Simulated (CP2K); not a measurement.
Band structure of InAs (P1, 2 atoms in the cell).

```xyz
2
Lattice="4.3184 0.0000 0.0000 2.1592 3.7398 0.0000 2.1592 1.2466 3.5259" Properties=species:S:1:pos:R:3 pbc="T T T"
In     6.4933     3.7579     2.6374
As    -0.0157    -0.0181     0.0071
```

Method: PBE, GPW, DZVP-MOLOPT-SR-GTH basis, GTH-PBE potentials (GTH_POTENTIALS) in CP2K 2026.2.

Settings: CUTOFF = 500 Ry; REL_CUTOFF = 40 Ry; SMEAR/METHOD = GAUSSIAN; SIGMA = 0.1 eV; KPOINTS/SCHEME = MONKHORST-PACK 6 6 6; GAMMA_CENTERED = T; XC_FUNCTIONAL = PBE; In/BASIS_SET = DZVP-MOLOPT-SR-GTH; In/POTENTIAL = GTH-PBE-q13; As/BASIS_SET = DZVP-MOLOPT-SR-GTH; As/POTENTIAL = GTH-PBE-q5; METHOD = GPW; EPS_DEFAULT = 1e-10; EXTRAPOLATION = USE_GUESS.

The starting cell comes from a database of computed structures (which also holds hypothetical and non-ambient phases and stackings), without a prior relaxation at this level. Its atoms were displaced at random from the sites of space group no. 216. Values carry the incompleteness of an atom-centred basis. The run gives no clean gap (levels at the Fermi energy touch, overlap or are partly filled at this smearing), which alone does not show that the compound is a metal.

Levels in eV from the Fermi level, bands 6 to 11:
```tsv
point	6	7	8	9	10	11
Γ	-11.74	-0.42	-0.15	-0.05	0.04	3.82
X	-9.87	-5.80	-2.29	-2.29	1.59	2.05
W	-9.82	-5.66	-2.92	-2.79	4.07	4.29
K	-9.87	-5.71	-3.25	-1.88	2.21	4.17
L	-10.35	-5.81	-1.07	-0.94	0.92	4.64
U	-9.89	-5.67	-3.20	-1.93	2.11	4.22
```

No band crosses the Fermi level by more than 0.03 eV along this path.

Higher empty bands are left out: an atom-centred basis made for the valence describes them poorly.
